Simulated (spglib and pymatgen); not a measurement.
**TiBe₁₂ in I4/mmm**

Space group I4/mmm (No. 139); a = b = 7.3245 Å, c = 4.1637 Å, α = β = γ = 90.00°

```json
[
 {"atom": "Ti", "site": "2a", "symmetry": "4/mmm", "x": "0.0000", "y": "0.0000", "z": "0.0000"},
 {"atom": "Be", "site": "8f", "symmetry": "..2/m", "x": "0.2500", "y": "0.2500", "z": "0.2500"},
 {"atom": "Be", "site": "8i", "symmetry": "m2m.", "x": "0.0000", "y": "0.3508", "z": "0.0000"},
 {"atom": "Be", "site": "8j", "symmetry": "m2m.", "x": "0.0000", "y": "0.2171", "z": "0.5000"}
]
```

Do the factor-group analysis of the Γ-point phonons.

Point group 4/mmm, 13 atoms in the primitive cell, 39 modes. Γ = 2A1g + 2A2g + 2B1g + 2B2g + 2Eg + A1u + 5A2u + 2B1u + 3B2u + 8Eu. Acoustic: A2u + Eu. IR active: 4A2u + 7Eu. Raman active: 2A1g + 2B1g + 2B2g + 2Eg. Silent: 2A2g + A1u + 2B1u + 3B2u. (Labels as in phonopy's character tables, standard setting.)

Coordinates from mp-1104067 of the Materials Project (computed, not measured). (spglib and pymatgen; tolerance 0.01 Å.)
